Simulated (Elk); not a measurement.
## Optical conductivity and Kerr rotation of LaCr

How strongly does LaCr turn reflected light?

Method: PBE; all-electron APW+lo, Dirac cores, scalar-relativistic bands with second-variational spin-orbit coupling, in Elk 11.2.3 (patched build).

### Step 1. Starting point

The structure is cubic, space group Pm-3m (No. 221). The conventional cell has a = 3.545 Å, b = 3.545 Å, c = 3.545 Å, α = 90.00°, β = 90.00°, γ = 90.00°. Nearest to La lie 8 Cr at 3.07 Å. Cr has 8 La at 3.07 Å nearest. invented: ScCo (Pm-3m) with La for Sc, Cr for Co. Farther neighbours are not listed.

The cell is a made-up one and need not be a known phase.

### Step 2. Ground state with spin–orbit coupling

In a ferromagnet the Kerr effect comes from exchange splitting and spin–orbit coupling together. The parallel order is imposed here; no other order was tried.

In this input [001] lies along z, the axis of the moments and of the light.

The last three numbers of an atom's line are a seed field in its sphere. It points against the wanted moment and shrinks by the factor reducebf each loop.

The input, elk.in:

```
tasks
  0
  15
  33
  73

xctype
  20

rgkmax
  7.0

nempty
  14

swidth
  0.003

reducebf
  0.5

epsengy
  1e-05

maxscl
  100

lmaxi
  3

spinpol
  .true.

spinorb
  .true.

cmagz
  .true.

sppath
  './'

avec
  6.69999751869 0.00000000000 0.00000000000
  0.00000000000 6.69999751869 0.00000000000
  0.00000000000 0.00000000000 6.69999751869

atoms
  2
  'La.in'
  1
  0.5000000000 0.5000000000 0.5000000000   0.000000 0.000000 0.000000
  'Cr.in'
  1
  0.0000000000 0.0000000000 0.0000000000   0.000000 0.000000 -0.075000

ngridk
  8 8 8

plot3d
  0 0 0
  1 0 0
  0 1 0
  0 0 1
  18 18 18
```

On the command line:

```bash
$ OMP_NUM_THREADS=2 elk
```

Numbers of over 12 decimals in the logs are rounded to 6 here.

What it wrote:

```text
Warning(gndstate): core states of species 1 leak from the muffin-tin :   0.2227562541E-03
Warning(chksvso): spin-orbit splittings by the second variation are low [figures from our tests cut]: local-orbitals by j (lorbdm 7 and 8, zora) mend levels alone

--- INFO.OUT ---
┌─────────────────────────┐
│ Elk code version 11.2.3 │
└─────────────────────────┘

All units are atomic (Hartree, Bohr, etc.)

┌─────────────────────────────────────────────────┐
│ Ground-state run starting from atomic densities │
└─────────────────────────────────────────────────┘

Lattice vectors :
   6.699997519       0.000000000       0.000000000
   0.000000000       6.699997519       0.000000000
   0.000000000       0.000000000       6.699997519

Species : 1 (La)
 parameters loaded from : La.in
 name : lanthanum
 nuclear charge    :   -57.00000000
 electronic charge :    57.00000000
 atomic mass :    253209.2366
 muffin-tin radius :    2.800000000
 number of radial points in muffin-tin :   1393
 inner part over the whole radius :   0.9924947902E-02
 number on inner part of muffin-tin    :    996
 approximate nuclear radius :   0.9226798129E-04
 number of mesh points to nuclear radius :    505
 atomic positions (lattice), magnetic fields (Cartesian) :
  1 :   0.00000000  0.00000000  0.00000000    0.00000000  0.00000000  0.00000000

Species : 2 (Cr)
 parameters loaded from : Cr.in
 name : chromium
 nuclear charge    :   -24.00000000
 electronic charge :    24.00000000
 atomic mass :    94783.09202
 muffin-tin radius :    2.400000000
 number of radial points in muffin-tin :    993
 inner part over the whole radius :   0.9857795597E-02
 number on inner part of muffin-tin    :    699
 approximate nuclear radius :   0.6987106690E-04
 number of mesh points to nuclear radius :    328
 atomic positions (lattice), magnetic fields (Cartesian) :
  1 :   0.50000000  0.50000000  0.50000000    0.00000000  0.00000000 -0.07500000

Total number of atoms per unit cell :    2
Total muffin-tin volume :    149.8581584
 ratio of muffin-tin to unit cell volume :   0.4982605070

Spin treatment :
 spin-polarised
 spin-orbit coupling
 global magnetic field (Cartesian) :    0.000000000       0.000000000       0.000000000
 collinear magnetisation in z-direction

Number of Bravais lattice symmetries :   48
Number of crystal symmetries         :    8
Crystal has inversion symmetry
Real symmetric eigensolver will be used

k-point grid :      8     8     8
k-point offset :    0.000000000       0.000000000       0.000000000
k-point set is reduced with full crystal symmetry group
Total number of k-points :       90

Muffin-tin radius times maximum |G+k| :    7.000000000
 using average radius
Maximum |G+k| for APW functions       :    2.692307692
Maximum (1/2)|G+k|²                   :    3.624260355
Maximum |G| for potential and density :    12.00000000
Constant for pseudocharge density :    8
 order of it for each species :   15  15
 order of it for pair densities of each species (exact exchange by exxq0 0: 15) :   11   8
Radial integration step length :    1

G-vector grid sizes :     27    27    27
Number of G-vectors :     8733

Maximum angular momentum used for
 APW functions            :    8
 outer part of muffin-tin :    6
 inner part of muffin-tin :    3

Number of empty states         :     28
Total number of valence states :     82
Total number of core states    :     56

Third-order local-orbitals added for an l without core states : T
Total number of local-orbitals :     36

Exchange-correlation functional :     20     0     0
 Perdew-Burke-Ernzerhof, Phys. Rev. Lett. 77, 3865 (1996)
 gradient requirement :    1
 generalised gradient approximation (GGA)

Smearing type :    3
 Fermi-Dirac
Smearing width :   0.3000000000E-02
Effective electronic temperature (K) :    947.3250744

Mixing type :    3
 Broyden mixing, J. Phys. A: Math. Gen. 17, L317 (1984)

Kohn-Sham potential initialised from atomic data

┌──────────────────────────────┐
│ Self-consistent loop started │
└──────────────────────────────┘

┌─────────────────┐
│ Loop number : 1 │
└─────────────────┘

Energies :
 Fermi                       :     0.253935
 sum of occupied eigenvalues :     -5857.9853450919
 electron kinetic            :      10148.045580026
 core electron kinetic       :      10002.878518771
 Coulomb                     :     -19444.236569482
 Coulomb potential           :     -15677.061668635
 nuclear-nuclear             :     -973.63914200122
 electron-nuclear            :     -21286.181630491
 Hartree                     :      2815.5842030103
 Madelung                    :     -11605.705735165
 xc potential                :     -328.92059269985
 xc effective B-field        :    -0.31591991221469E-01
 external B-field            :      0.000000
 exchange                    :     -247.71131369960
 correlation                 :     -4.237705
 electron entropic           :    -0.29663250048502E-02
 total energy                :     -9548.1429744759
 (external B-field energy excluded from total)

Density of states at Fermi energy :    102.9605104
 (states/Hartree/unit cell)

Estimated indirect band gap :   0.6670839253E-04
 from k-point 2 to k-point 41
Estimated direct band gap   :   0.1468662584E-02
 at k-point 16

Charges :
 core                        :    56.00000000
 valence                     :    25.00000000
 interstitial                :    4.401569570
 muffin-tins (core leakage)
  species : 1 (La)
   atom 1                    :    55.79203311     (  0.2332535146E-03)
  species : 2 (Cr)
   atom 1                    :    20.80639732     ( -0.2234874472E-06)
 total in muffin-tins        :    76.59843043
 total calculated charge     :    80.99981333
 total charge                :    81.00000000
 error                       :   0.1866707220E-03

Moments :
 interstitial                :   0.2145499378
 muffin-tins
  species : 1 (La)
   atom 1                    :   0.6409498591E-01
  species : 2 (Cr)
   atom 1                    :    1.206877335
 total in muffin-tins        :    1.270972321
 total moment                :    1.485522259

[... earlier loops left out ...]

┌──────────────────┐
│ Loop number : 23 │
└──────────────────┘

Energies :
 Fermi                       :     0.345396
 sum of occupied eigenvalues :     -5850.5065337771
 electron kinetic            :      10156.851661246
 core electron kinetic       :      10002.476923983
 Coulomb                     :     -19452.288137723
 Coulomb potential           :     -15677.300440872
 nuclear-nuclear             :     -973.63914200122
 electron-nuclear            :     -21302.464537360
 Hartree                     :      2823.8155416390
 Madelung                    :     -11613.637917287
 xc potential                :     -329.89007034548
 xc effective B-field        :    -0.167684
 external B-field            :      0.000000
 exchange                    :     -248.84209195724
 correlation                 :     -4.218037
 electron entropic           :    -0.17479228794150E-02
 total energy                :     -9548.4983536698
 (external B-field energy excluded from total)

Density of states at Fermi energy :    61.56746937
 (states/Hartree/unit cell)

Estimated indirect band gap :   0.1784019173E-03
 from k-point 18 to k-point 77
Estimated direct band gap   :   0.2756242729E-03
 at k-point 77

Charges :
 core                        :    56.00000000
 valence                     :    25.00000000
 interstitial                :    3.508609220
 muffin-tins (core leakage)
  species : 1 (La)
   atom 1                    :    54.84714995     (  0.2227562541E-03)
  species : 2 (Cr)
   atom 1                    :    22.64424083     ( -0.2234886693E-06)
 total in muffin-tins        :    77.49139078
 total calculated charge     :    80.99974157
 total charge                :    81.00000000
 error                       :   0.2584276391E-03

Moments :
 interstitial                :   0.1546846800
 muffin-tins
  species : 1 (La)
   atom 1                    :  -0.1096316303
  species : 2 (Cr)
   atom 1                    :    2.980542267
 total in muffin-tins        :    2.870910636
 total moment                :    3.025595316

┌──────────────────────────────┐
│ Self-consistent loop stopped │
└──────────────────────────────┘

Warning : core states of species 1 leak from the muffin-tin :   0.2227562541E-03

Wrote STATE.OUT
```

Wall time 6.1 min (2 threads of Arm Neoverse V1, shared host); peak memory 0.22 GiB; 12 min of CPU time.

Read from the output:

```yaml
density_of_states_at_the_fermi_level: 2.263 states/eV/cell
moment_between_the_spheres: 0.1547 μB
magnetization: 3.026 μB
final_state: ferromagnetic
largest_moment: 2.981 μB
```

After 23 cycles the largest moment stands at 2.98 μB.

Orbital moment <L> in the sphere by atom:

| atom | x (μB) | y (μB) | z (μB) | size |
| --- | --- | --- | --- | --- |
| La1 | 0.0000 | 0.0000 | 0.0062 | 0.0062 |
| Cr2 | 0.0000 | 0.0000 | -0.0446 | 0.0446 |

### Step 3. States and momentum matrix elements on a finer mesh

Optical spectra need more k points than the density, so the states are solved once on a finer mesh in the saved potential.

elk.in: that of step 2 with these lines changed.

```diff
@@ -1,6 +1,4 @@
 tasks
-  0
-  15
-  33
-  73
+  1
+  120
 
@@ -25,3 +23,3 @@
 maxscl
-  100
+  1
 
@@ -54,12 +52,5 @@
   1
-  0.0000000000 0.0000000000 0.0000000000   0.000000 0.000000 -0.075000
+  0.0000000000 0.0000000000 0.0000000000   0.000000 0.000000 -0.000075
 
 ngridk
-  8 8 8
-
-plot3d
-  0 0 0
-  1 0 0
-  0 1 0
-  0 0 1
-  18 18 18
+  11 11 11
```

On the command line:

```bash
$ OMP_NUM_THREADS=2 elk
```

What it wrote:

```text
Warning(gndstate): core states of species 1 leak from the muffin-tin :   0.2227562576E-03
Warning(chksvso): spin-orbit splittings by the second variation are low [figures from our tests cut]: local-orbitals by j (lorbdm 7 and 8, zora) mend levels alone

--- INFO.OUT ---
┌─────────────────────────┐
│ Elk code version 11.2.3 │
└─────────────────────────┘

All units are atomic (Hartree, Bohr, etc.)

┌──────────────────────────────────────────┐
│ Ground-state run resuming from STATE.OUT │
└──────────────────────────────────────────┘

Lattice vectors :
   6.699997519       0.000000000       0.000000000
   0.000000000       6.699997519       0.000000000
   0.000000000       0.000000000       6.699997519

Species : 1 (La)
 muffin-tin radius :    2.800000000
 atomic positions (lattice), magnetic fields (Cartesian) :
  1 :   0.00000000  0.00000000  0.00000000    0.00000000  0.00000000  0.00000000

Species : 2 (Cr)
 muffin-tin radius :    2.400000000
 atomic positions (lattice), magnetic fields (Cartesian) :
  1 :   0.50000000  0.50000000  0.50000000    0.00000000  0.00000000  0.00000000

Total number of atoms per unit cell :    2
Total muffin-tin volume :    149.8581584
 ratio of muffin-tin to unit cell volume :   0.4982605070

Spin treatment :
 spin-polarised
 spin-orbit coupling
 global magnetic field (Cartesian) :    0.000000000       0.000000000       0.000000000
 collinear magnetisation in z-direction

Number of Bravais lattice symmetries :   48
Number of crystal symmetries         :    8
Crystal has inversion symmetry
Real symmetric eigensolver will be used

k-point grid :     11    11    11
k-point offset :    0.000000000       0.000000000       0.000000000
k-point set is reduced with full crystal symmetry group
[...]
sum of occupied eigenvalues :     -5850.5073047784
 electron kinetic            :      10156.850527434
 core electron kinetic       :      10002.476743807
 Coulomb                     :     -19452.290203271
 Coulomb potential           :     -15677.303685002
 nuclear-nuclear             :     -973.63914200122
 electron-nuclear            :     -21302.464123169
 Hartree                     :      2823.8130618992
 Madelung                    :     -11613.638360770
 xc potential                :     -329.88693396302
 xc effective B-field        :    -0.166680
 external B-field            :      0.000000
 exchange                    :     -248.83947485810
 correlation                 :     -4.218183
 electron entropic           :    -0.14114690161882E-02
 total energy                :     -9548.4987454338
 (external B-field energy excluded from total)

Density of states at Fermi energy :    47.51455633
 (states/Hartree/unit cell)

Estimated indirect band gap :   0.6539643550E-03
 from k-point 161 to k-point 166
Estimated direct band gap   :   0.1745171695E-02
 at k-point 161

Charges :
 core                        :    56.00000000
 valence                     :    25.00000000
 interstitial                :    3.512199317
 muffin-tins (core leakage)
  species : 1 (La)
   atom 1                    :    54.84755771     (  0.2227562576E-03)
  species : 2 (Cr)
   atom 1                    :    22.64024298     ( -0.2234886658E-06)
 total in muffin-tins        :    77.48780068
 total calculated charge     :    80.99974488
 total charge                :    81.00000000
 error                       :   0.2551162345E-03

Moments :
 interstitial                :   0.1476142117
 muffin-tins
  species : 1 (La)
   atom 1                    :  -0.1135044983
  species : 2 (Cr)
   atom 1                    :    2.969004253
 total in muffin-tins        :    2.855499754
 total moment                :    3.003113966

┌──────────────────────────────┐
│ Self-consistent loop stopped │
└──────────────────────────────┘

Warning : core states of species 1 leak from the muffin-tin :   0.2227562576E-03
```

The job ended after 64 s (2 threads; peak memory 0.2 GiB).

Read from the output:

| Quantity | Value |
| --- | --- |
| magnetization | 3.003 μB |
| largest moment | 2.969 μB |

[end of part 1 of 2]

[Logs and program files are shortened in this print: banners, set-up blocks, solver, clock and traceback lines can be left out without a mark of their own.]

[Logs are printed without paths, hosts, clocks, repeated set-up lines and the standing remarks that a program may print on its own settings, such as how far it seeks lower states.]

[Hosts, paths, dates, database ids (printed as entryN), source tags and the programs' standing remarks are cut or masked in the printed files.]

[Where a cell is said to come from a database of computed structures, the database is the Materials Project.]
